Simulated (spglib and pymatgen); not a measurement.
NdAl4Ge2Au: one structure

```
CELL_PARAMETERS angstrom
      2.13806     1.23441    10.50569
     -2.13806     1.23441    10.50569
      0.00000    -2.46881    10.50569
ATOMIC_POSITIONS crystal
  Nd 0.50000 0.50000 0.50000
  Al 0.08278 0.08278 0.08278
  Al 0.91722 0.91722 0.91722
  Al 0.30812 0.30812 0.30812
  Al 0.69188 0.69188 0.69188
  Ge 0.22445 0.22445 0.22445
  Ge 0.77555 0.77555 0.77555
  Au 0.00000 0.00000 0.00000
```

Compute the reciprocal basis b1, b2, b3 (a_i·b_j = 2π δ_ij).

rows in 1/Å:
```
 1.4694   0.8483   0.1994
-1.4694   0.8483   0.1994
 0.0000  -1.6967   0.1994
```

Zone volume 1.491 Å⁻³.

Reduce the Γ-centred 12×12×12 Monkhorst–Pack mesh by symmetry and time reversal: how many points are left?

189 of 1728.

Coordinates from mp-12018 of the Materials Project (computed, not measured). Analysis: spglib and pymatgen, 0.01 Å.
